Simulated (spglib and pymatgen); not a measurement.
# Ba3SmInS6: one structure

A powder of Ba3SmInS6 is trigonal.

Simulated powder pattern, Mo Kα, λ = 0.71073 Å (kinematic, ideal powder, no thermal factors, no anomalous dispersion; the 18 strongest lines at most, above 1 %, up to 2θ = 45°):

```json
[
 {"2θ (°)": "6.63", "I/Imax (%)": "18"},
 {"2θ (°)": "10.96", "I/Imax (%)": "64"},
 {"2θ (°)": "11.50", "I/Imax (%)": "100"},
 {"2θ (°)": "13.93", "I/Imax (%)": "45"},
 {"2θ (°)": "14.14", "I/Imax (%)": "44"},
 {"2θ (°)": "15.45", "I/Imax (%)": "46"},
 {"2θ (°)": "15.91", "I/Imax (%)": "52"},
 {"2θ (°)": "17.74", "I/Imax (%)": "17"},
 {"2θ (°)": "19.99", "I/Imax (%)": "14"},
 {"2θ (°)": "20.43", "I/Imax (%)": "49"},
 {"2θ (°)": "20.96", "I/Imax (%)": "17"},
 {"2θ (°)": "22.53", "I/Imax (%)": "18"},
 {"2θ (°)": "23.13", "I/Imax (%)": "16"},
 {"2θ (°)": "24.08", "I/Imax (%)": "14"},
 {"2θ (°)": "25.48", "I/Imax (%)": "13"},
 {"2θ (°)": "27.69", "I/Imax (%)": "15"},
 {"2θ (°)": "29.53", "I/Imax (%)": "28"},
 {"2θ (°)": "30.43", "I/Imax (%)": "14"}
]
```

Task: Index the lines and give the lattice centring and cell parameters.

Result: Centring R, a = b = 12.283 Å, c = 14.043 Å, α = β = 90.00°, γ = 120.00°. Lines: 6.63° (1 1 -2 0), 10.96° (1 1 -2 3), 11.50° (3 0 -3 0), 13.93° (0 2 -2 4), 14.14° (1 3 -4 1), 15.45° (2 1 -3 4), 15.91° (2 2 -4 3), 17.74° (2 3 -5 2), 19.99° (3 3 -6 0), 20.43° (3 2 -5 4), 20.96° (3 0 -3 6)+(0 3 -3 6), 22.53° (0 5 -5 4), 23.13° (6 0 -6 0), 24.08° (5 2 -7 0), 25.48° (1 6 -7 1), 27.69° (5 3 -8 2)+(0 7 -7 2), 29.53° (3 5 -8 4)+(7 0 -7 4), 30.43° (5 0 -5 8). The structure behind the pattern has space group R-3c, hexagonal axes (No. 167); the lines alone need not fix it.

Structure: Materials Project mp-1191360, relaxed with DFT. (spglib and pymatgen; tolerance 0.01 Å.)
